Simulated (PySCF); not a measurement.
Gas-phase reaction: ZnF2 = Zn + F2

Computed with PySCF and rigid-rotor harmonic-oscillator thermochemistry at 1 bar. † marks an energy on the PBE0/def2-TZVP geometry and frequencies; other levels use their own. 6-31G* has spherical d functions here. All species are closed-shell singlets. B3LYP is the form with VWN-RPA correlation. Zn: all electrons, no relativistic terms.

```tsv
level	ΔH°(298 K), kJ
B3LYP/6-31G*	___
HF/def2-TZVP†	663
PBE/def2-SVP	583
PBE0/def2-SVP†	612
PBE0/def2-TZVP	___
```

**Question.** Complete the blanks.

**Answer.** 
- B3LYP/6-31G*, ΔH°(298 K), kJ: 682
- PBE0/def2-TZVP, ΔH°(298 K), kJ: 618
